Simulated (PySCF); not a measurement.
Gas-phase reaction: InCl3.NH3 = InH + 3 Cl + N + H2

Energies from PySCF, thermal terms from the rigid-rotor harmonic-oscillator model, ideal gas at 1 bar. † marks an energy on the PBE0/def2-TZVP geometry and frequencies; other levels use their own. Open shells (unrestricted): Cl (multiplicity 2, electronic degeneracy 6), N (multiplicity 4); the rest are closed-shell singlets. Spin-orbit splitting is ignored; it lowers the true energy and changes the entropy of Cl. In: scalar-relativistic def2 core potential, no spin-orbit coupling. Adducts (InCl3.NH3) have no counterpoise correction, and HF, PBE, BLYP, B3LYP and PBE0 lack dispersion. InCl3.NH3, InH: computed as isolated molecules; such fragments, hydroxides, amides, oligomers or adducts are transient or little studied in the gas. The harmonic model lacks anharmonicity and excited electronic states, which grow with temperature; levels with a mode under 35 cm⁻¹ are left out. Soft modes under 120 cm⁻¹ make the harmonic entropy rough for InCl3.NH3.

ΔH° and ΔS° at 298 K: BLYP/def2-TZVP† 1479 kJ, 588 J/K; HF/def2-TZVP† 1097 kJ, 588 J/K; M06-2X/def2-TZVP† 1615 kJ, 588 J/K; PBE/def2-SVP 1623 kJ, 587 J/K; PBE/def2-TZVP† 1604 kJ, 588 J/K.

Q: With the heat capacities included, give log10 K (1 bar) at 600, 800, 1000, 1200, 1600 K from BLYP/def2-TZVP†, HF/def2-TZVP†, M06-2X/def2-TZVP†, PBE/def2-SVP, PBE/def2-TZVP†.

A: 
```
T (K)  BLYP/def2-TZVP†  HF/def2-TZVP†  M06-2X/def2-TZVP†  PBE/def2-SVP  PBE/def2-TZVP†
-----  ---------------  -------------  -----------------  ------------  --------------
600              -97.9          -64.6             -109.7        -110.5          -108.8
800              -65.6          -40.6              -74.4         -75.1           -73.8
1000             -46.2          -26.3              -53.3         -53.8           -52.8
1200             -33.3          -16.7              -39.2         -39.7           -38.8
1600             -17.2           -4.7              -21.6         -22.0           -21.3
```
